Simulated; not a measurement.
Input file for the program: U-CCSD(T)/cc-pVTZ on BH3OSe (SMILES OB[SeH]), a point of a bond scan (R = 2.215 Å). The run froze 16 orbitals, filled d shells among them.

Input for the program:
```yaml
crystal:
  periodic: [false, false, false]
  atoms:
    - {symbol: B, position_ang: [-0.63772716, 0.64428711, -0.86271898]}
    - {symbol: H, position_ang: [-1.32555896, 0.17458049, -1.71068208]}
    - {symbol: O, position_ang: [-0.51682332, 1.98782025, -0.80303448]}
    - {symbol: H, position_ang: [0.78564313, 2.76605437, 0.81053431]}
    - {symbol: Se, position_ang: [0.22537263, -0.64587293, 0.33452175]}
    - {symbol: H, position_ang: [0.93664535, 0.33491859, 1.17629622]}
basis:
  gaussian:
    orbitals: cc-pVTZ
correlation: {method: ccsd_t, electrons: outside_noble_gas}
scf: {omitted_lower_state_checks: [cluster_reference]}
magnetization: {spin_polarized: true, initial_magnetization: 0}
```

Program output:

```
WARN dft: RAYON_NUM_THREADS=1 ignored (pool sized by the plan → 1); use --threads N
Functional definition: HF
these checks for a lower state are left out or cut short: cluster_reference
integrals: 0.52 GiB planned
865 factors; integrals over basis functions are off by at most 2.3e-3 eV
mean field: 0.56 GiB planned
mean field evaluation 1: about -68050.4543 eV, gradient 3.2e1 eV
mean field evaluation 2: about -68050.4565 eV, gradient 3.2e1 eV
mean field evaluation 4: about -68056.3850 eV, gradient 3.3e0 eV
mean field evaluation 8: about -68056.6113 eV, gradient 1.6e-1 eV
mean field evaluation 16: about -68056.6103 eV, gradient 3.3e-3 eV
mean field evaluation 32: about -68060.0184 eV, gradient 5.0e-2 eV
mean field evaluation 64: about -68058.8199 eV, gradient 1.7e0 eV
mean field evaluation 96: about -68059.2095 eV, gradient 4.3e0 eV
mean field evaluation 128: about -68056.6102 eV, gradient 6.2e-2 eV
mean field -68060.01768098 eV, -2501.1595170390 hartree, gradient 2.7e-6 eV, S^2 0.977949; 11 other end points of the search recorded, 0 dependent functions left out
16 core orbitals not correlated
reference -68060.01768098 eV, -2501.1595170390 hartree; 9, 9 occupied and 120, 120 virtual orbitals, 865 factors
second order -12.10826986 eV of doubles, -0.00000000 eV of singles
coupled cluster: 1.11 GiB planned
cycle   1  -12.69101373 eV  change   -5.8e-1 eV  update   9.7e-2
cycle   2  -13.06128055 eV  change   -3.7e-1 eV  update   3.4e-2
cycle   3  -13.17636939 eV  change   -1.2e-1 eV  update   2.8e-2
cycle   4  -13.19365971 eV  change   -1.7e-2 eV  update   1.6e-2
cycle   5  -13.20551193 eV  change   -1.2e-2 eV  update   8.4e-3
cycle   6  -13.21484329 eV  change   -9.3e-3 eV  update   4.5e-3
cycle   7  -13.21729609 eV  change   -2.5e-3 eV  update   3.2e-3
cycle   8  -13.21961763 eV  change   -2.3e-3 eV  update   2.6e-3
cycle   9  -13.22218936 eV  change   -2.6e-3 eV  update   2.1e-3
cycle  10  -13.22297471 eV  change   -7.9e-4 eV  update   1.5e-3
cycle  11  -13.22471918 eV  change   -1.7e-3 eV  update   7.9e-4
cycle  12  -13.22526388 eV  change   -5.4e-4 eV  update   4.0e-4
cycle  13  -13.22523843 eV  change    2.5e-5 eV  update   2.1e-4
cycle  14  -13.22515278 eV  change    8.6e-5 eV  update   1.1e-4
cycle  15  -13.22502635 eV  change    1.3e-4 eV  update   6.0e-5
cycle  16  -13.22505335 eV  change   -2.7e-5 eV  update   3.7e-5
cycle  17  -13.22507064 eV  change   -1.7e-5 eV  update   2.3e-5
cycle  18  -13.22506880 eV  change    1.8e-6 eV  update   1.0e-5
coupled cluster: 1.12 GiB planned
perturbative correction -0.56502053 eV, -0.0207641215 hartree
WARN: the results are in doubt because among natural orbitals the method converges to other amplitudes
Total energy: -68073.80777031 eV, -2501.6662934745 hartree
In doubt: among natural orbitals the method converges to other amplitudes
Checks for a lower state left out: cluster_reference
```

The run converged. Its determinant has ⟨S²⟩ = 0.98, a mixture of spin states.

Warnings raised: other amplitudes.

Cost: roughly 70 core-seconds.
